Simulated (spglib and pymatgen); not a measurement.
## RbCrCoF6 structure problem

```cif
data_Co4Cr4F24Rb4
_chemical_formula_sum 'Rb4 Cr4 Co4 F24'
_space_group_name_H-M_alt 'Imma'
_space_group_IT_number 74
_space_group_name_Hall '-I 2b 2'
_cell_length_a 7.36076
_cell_length_b 7.40147
_cell_length_c 10.50074
_cell_angle_alpha 90.000
_cell_angle_beta 90.000
_cell_angle_gamma 90.000
loop_
_atom_site_label
_atom_site_type_symbol
_atom_site_symmetry_multiplicity
_atom_site_Wyckoff_symbol
_atom_site_fract_x
_atom_site_fract_y
_atom_site_fract_z
_atom_site_occupancy
Rb1 Rb 4 e 0.00000 0.25000 0.12135 1
Cr1 Cr 4 b 0.00000 0.00000 0.50000 1
Co1 Co 4 d 0.25000 0.25000 0.75000 1
F1 F 4 e 0.00000 0.25000 0.43452 1
F2 F 4 e 0.00000 0.75000 0.17263 1
F3 F 16 j 0.19181 0.04479 0.62304 1
```

Question: Which lines does a powder of this crystal give with neutron radiation (λ = 1.5401 Å)?

Answer: Simulated powder pattern, neutron, λ = 1.5401 Å (kinematic, ideal powder, no thermal factors, coherent scattering alone; the 30 strongest lines at most, above 1 %, up to 2θ = 90°):

```json
[
 {"2θ (°)": "14.68", "d (Å)": "6.027", "I/Imax (%)": "25", "hkl": "(101)"},
 {"2θ (°)": "28.20", "d (Å)": "3.161", "I/Imax (%)": "16", "hkl": "(103)"},
 {"2θ (°)": "28.27", "d (Å)": "3.154", "I/Imax (%)": "38", "hkl": "(121)"},
 {"2θ (°)": "28.35", "d (Å)": "3.144", "I/Imax (%)": "19", "hkl": "(211)"},
 {"2θ (°)": "34.12", "d (Å)": "2.625", "I/Imax (%)": "36", "hkl": "(004)"},
 {"2θ (°)": "34.33", "d (Å)": "2.610", "I/Imax (%)": "74", "hkl": "(220)"},
 {"2θ (°)": "37.37", "d (Å)": "2.404", "I/Imax (%)": "31", "hkl": "(123)"},
 {"2θ (°)": "37.44", "d (Å)": "2.399", "I/Imax (%)": "27", "hkl": "(213)"},
 {"2θ (°)": "44.90", "d (Å)": "2.017", "I/Imax (%)": "45", "hkl": "(033)"},
 {"2θ (°)": "45.07", "d (Å)": "2.009", "I/Imax (%)": "56", "hkl": "(303)"},
 {"2θ (°)": "49.17", "d (Å)": "1.851", "I/Imax (%)": "100", "hkl": "(224)"},
 {"2θ (°)": "49.18", "d (Å)": "1.850", "I/Imax (%)": "33", "hkl": "(040)"},
 {"2θ (°)": "49.48", "d (Å)": "1.840", "I/Imax (%)": "20", "hkl": "(400)"},
 {"2θ (°)": "55.30", "d (Å)": "1.659", "I/Imax (%)": "18", "hkl": "(116)"},
 {"2θ (°)": "55.59", "d (Å)": "1.651", "I/Imax (%)": "16", "hkl": "(332)"},
 {"2θ (°)": "63.34", "d (Å)": "1.467", "I/Imax (%)": "19", "hkl": "(235)"},
 {"2θ (°)": "63.42", "d (Å)": "1.465", "I/Imax (%)": "22", "hkl": "(325)"},
 {"2θ (°)": "68.62", "d (Å)": "1.366", "I/Imax (%)": "25", "hkl": "(127)"},
 {"2θ (°)": "68.67", "d (Å)": "1.365", "I/Imax (%)": "17", "hkl": "(217)"},
 {"2θ (°)": "68.87", "d (Å)": "1.362", "I/Imax (%)": "18", "hkl": "(251)"},
 {"2θ (°)": "68.91", "d (Å)": "1.361", "I/Imax (%)": "31", "hkl": "(343)"},
 {"2θ (°)": "69.18", "d (Å)": "1.356", "I/Imax (%)": "25", "hkl": "(521)"},
 {"2θ (°)": "72.34", "d (Å)": "1.305", "I/Imax (%)": "20", "hkl": "(440)"},
 {"2θ (°)": "74.07", "d (Å)": "1.278", "I/Imax (%)": "27", "hkl": "(253)"},
 {"2θ (°)": "74.37", "d (Å)": "1.274", "I/Imax (%)": "27", "hkl": "(523)"},
 {"2θ (°)": "77.23", "d (Å)": "1.234", "I/Imax (%)": "42", "hkl": "(336)"},
 {"2θ (°)": "77.36", "d (Å)": "1.232", "I/Imax (%)": "27", "hkl": "(352)"},
 {"2θ (°)": "77.59", "d (Å)": "1.229", "I/Imax (%)": "19", "hkl": "(532)"},
 {"2θ (°)": "87.15", "d (Å)": "1.117", "I/Imax (%)": "20", "hkl": "(156)"},
 {"2θ (°)": "87.48", "d (Å)": "1.114", "I/Imax (%)": "16", "hkl": "(516)"}
]
```

The structure is the DFT-relaxed one (GGA, GGA+U or r2SCAN) of Materials Project entry mp-1219598. By spglib and pymatgen, symprec 0.01 Å.
